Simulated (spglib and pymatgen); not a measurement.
ZnPbO3 structure problem

```cif
data_O18Pb6Zn6
_chemical_formula_sum 'Zn6 Pb6 O18'
_space_group_name_H-M_alt 'R3c :H'
_space_group_IT_number 161
_space_group_name_Hall 'R 3 -2"c'
_cell_length_a 5.51679
_cell_length_b 5.51679
_cell_length_c 14.62110
_cell_angle_alpha 90.000
_cell_angle_beta 90.000
_cell_angle_gamma 120.000
loop_
_atom_site_label
_atom_site_type_symbol
_atom_site_symmetry_multiplicity
_atom_site_Wyckoff_symbol
_atom_site_fract_x
_atom_site_fract_y
_atom_site_fract_z
_atom_site_occupancy
Zn1 Zn 6 a 0.00000 0.00000 0.00004 1
Pb1 Pb 6 a 0.00000 0.00000 0.28224 1
O1 O 18 b 0.37429 0.02589 0.22234 1
```

**Question.** Compute the powder pattern for Cu Kα radiation (λ = 1.54184 Å).

**Answer.** Simulated powder pattern, Cu Kα, λ = 1.54184 Å (kinematic, ideal powder, no thermal factors, no anomalous dispersion; the 30 strongest lines at most, above 1 %, up to 2θ = 90°):

```tsv
2θ (°)	d (Å)	I/Imax (%)	hkl
22.23	3.999	69	(0 1 -1 2)
30.80	2.903	100	(1 0 -1 4)
32.46	2.758	86	(1 1 -2 0)
36.89	2.437	7.4	(0006)
37.46	2.401	3.0	(1 1 -2 3)
39.69	2.271	16	(2 0 -2 2)
45.35	2.000	39	(0 2 -2 4)
49.94	1.826	37	(1 1 -2 6)
52.18	1.753	15	(1 2 -3 2)
53.70	1.707	16	(0 1 -1 8)
56.87	1.619	39	(2 1 -3 4)
57.90	1.593	26	(3 0 -3 0)
64.16	1.452	8.3	(2 0 -2 8)
66.93	1.398	11	(1 0 -1 10)
67.97	1.379	11	(2 2 -4 0)
70.66	1.333	8.5	(0 3 -3 6)+(3 0 -3 6)
72.49	1.304	6.2	(3 1 -4 2)
73.76	1.285	12	(1 2 -3 8)
76.37	1.247	6.7	(0 2 -2 10)
76.46	1.246	15	(1 3 -4 4)
79.92	1.200	9.2	(2 2 -4 6)
81.69	1.179	2.5	(0 4 -4 2)
85.44	1.136	11	(2 1 -3 10)
85.53	1.135	5.4	(4 0 -4 4)
87.53	1.115	5.3	(1 1 -2 12)
```

The structure is the DFT-relaxed one (GGA, GGA+U or r2SCAN) of Materials Project entry mp-1078329. Analysis: spglib and pymatgen, 0.01 Å.
